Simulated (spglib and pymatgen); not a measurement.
**YOs$_{2}$: one structure**

The cell below is in an arbitrary setting: basis, origin, orientation and order of atoms are not standard.

```yaml
crystal:
  lattice:
    - [0.90518, -4.97924, -1.49672]
    - [-11.38609, -3.46856, 4.65306]
    - [-3.80305, -2.76928, -2.39171]
  atoms:
    - { symbol: Os, position: [0.83074, 0.78177, 0.79201] }
    - { symbol: Os, position: [0.40953, 0.53177, 0.63442] }
    - { symbol: Os, position: [0.98832, 0.28177, 0.96322] }
    - { symbol: Os, position: [0.90953, 0.03177, 0.63442] }
    - { symbol: Os, position: [0.98832, 0.28177, 0.47684] }
    - { symbol: Os, position: [0.31711, 0.78177, 0.30563] }
    - { symbol: Os, position: [0.83074, 0.78177, 0.30563] }
    - { symbol: Os, position: [0.50195, 0.28177, 0.96322] }
    - { symbol: Y, position: [0.51055, 0.96612, 0.43239] }
    - { symbol: Y, position: [0.30852, 0.09742, 0.83646] }
    - { symbol: Y, position: [0.14185, 0.59742, 0.16979] }
    - { symbol: Y, position: [0.67722, 0.46612, 0.09906] }
```

Determine the space group and list the independent atoms.

Hexagonal, point group 6/mmm, Pearson symbol hP12; the primitive cell holds 12 atoms. Sites, in one of the equivalent choices of origin:

Space group P6₃/mmc (No. 194); a = b = 5.278 Å, c = 8.931 Å, α = β = 90.00°, γ = 120.00°

```csv
atom,site,symmetry,x,y,z
Y,4f,3m.,0.3333,0.6667,0.0656
Os,6h,mm2,0.3424,0.1712,0.2500
Os,2a,-3m.,0.0000,0.0000,0.0000
```

Structure: Materials Project mp-570670, relaxed with DFT. (spglib and pymatgen; tolerance 0.01 Å.)
